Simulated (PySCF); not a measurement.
Gas-phase reaction: TiCl₄.NH₃ → TiCl₄ + NH₃

Energies from PySCF (xtb for GFN2), thermal terms from the rigid-rotor harmonic-oscillator model, ideal gas at 1 bar. † marks an energy on the PBE0/def2-TZVP geometry and frequencies; other levels use their own. All species are closed-shell singlets. B3LYP is the form with VWN-RPA correlation. Adducts (TiCl₄.NH₃) have no counterpoise correction, and HF, PBE, BLYP, B3LYP and PBE0 lack dispersion. TiCl₄.NH₃: computed as isolated molecules; such fragments, hydroxides, amides, oligomers or adducts are transient or little studied in the gas.

```
level               ΔH°(298 K), kJ
------------------  --------------
B3LYP/def2-TZVP†               ___
GFN2-xTB                       ___
HF/def2-TZVP†                   50
PBE/def2-SVP                   ___
PBE/def2-TZVP†                  54
PBE0/def2-QZVP†                 55
PBE0/def2-SVP†                  84
r2SCAN/def2-TZVP†               66
LDA/def2-TZVP†                  92
ωB97M-V/def2-TZVP†             ___
```

Question: Some entries are withheld; supply them.

Answer: 
- B3LYP/def2-TZVP†, ΔH°(298 K), kJ: 45
- GFN2-xTB, ΔH°(298 K), kJ: 123
- PBE/def2-SVP, ΔH°(298 K), kJ: 78
- ωB97M-V/def2-TZVP†, ΔH°(298 K), kJ: 70
